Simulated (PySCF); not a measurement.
Gas-phase reaction: 2 Ge2H6 + H2 + C4H10 (isobutane) = 4 CH3GeH3

Computed with PySCF and rigid-rotor harmonic-oscillator thermochemistry at 1 bar. † marks an energy on the PBE0/def2-TZVP geometry and frequencies; other levels use their own. MP2 freezes the core. 6-31G* has spherical d functions here. All species are closed-shell singlets. B3LYP is the form with VWN-RPA correlation. Ge: all electrons, no relativistic terms. MP2 isn't extrapolated to the basis-set limit; its ΔH°(298 K) is -6.2 kJ in def2-SVP and -29.8 kJ in def2-TZVPP. The harmonic model lacks anharmonicity and excited electronic states, which grow with temperature; levels with a mode under 35 cm⁻¹ are left out. Internal rotation in Ge2H6, C4H10 (isobutane), CH3GeH3 is treated as a harmonic vibration of one conformer, which makes the entropy rough.

ΔH° and ΔS° at 298 K: B3LYP/6-31G* 3 kJ, 54 J/K; M06-2X/def2-TZVP† -32 kJ, 54 J/K; MP2/def2-SVP† -6 kJ, 54 J/K; PBE/def2-SVP 0 kJ, 53 J/K.

Question: With the heat capacities included, give log10 K (1 bar) at 500, 600, 1200, 1400, 2000 K from B3LYP/6-31G*, M06-2X/def2-TZVP†, MP2/def2-SVP†, PBE/def2-SVP.

Answer: 
```csv
T (K),B3LYP/6-31G*,M06-2X/def2-TZVP†,MP2/def2-SVP†,PBE/def2-SVP
500,2.4,6.1,3.4,2.7
600,2.4,5.5,3.2,2.6
1200,2.3,3.8,2.7,2.4
1400,2.2,3.6,2.6,2.3
2000,2.1,3.1,2.4,2.2
```
